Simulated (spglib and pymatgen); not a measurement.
## TmTe2: a form to analyse

A powder of TmTe₂ is tetragonal.

Simulated powder pattern, Cu Kα, λ = 1.54184 Å (kinematic, ideal powder, no thermal factors, no anomalous dispersion; the 18 strongest lines at most, above 1 %, up to 2θ = 90°):

| 2θ (°) | I/Imax (%) |
|---|---|
| 22.49 | 22 |
| 28.52 | 29 |
| 28.63 | 13 |
| 30.32 | 92 |
| 30.53 | 33 |
| 35.21 | 100 |
| 36.81 | 60 |
| 40.77 | 68 |
| 51.78 | 30 |
| 56.09 | 36 |
| 56.35 | 16 |
| 59.03 | 23 |
| 67.80 | 18 |
| 67.92 | 13 |
| 70.64 | 26 |
| 71.85 | 16 |
| 81.84 | 12 |
| 85.84 | 11 |

**Question.** What lattice and cell parameters give these lines?

**Answer.** Centring P, a = b = 4.426 Å, c = 8.783 Å, α = β = γ = 90.00°. Lines: 22.49° (101), 28.52° (110), 28.63° (102), 30.32° (111), 30.53° (003), 35.21° (112), 36.81° (103), 40.77° (200), 51.78° (203), 56.09° (213), 56.35° (105), 59.03° (220), 67.80° (311), 67.92° (223), 70.64° (312), 71.85° (215), 81.84° (216), 85.84° (323). The structure behind the pattern has space group P4/nmm, origin choice 1 (No. 129); the lines alone need not fix it.

Coordinates from mp-1072729 of the Materials Project (computed, not measured). Analysis: spglib and pymatgen, 0.01 Å.
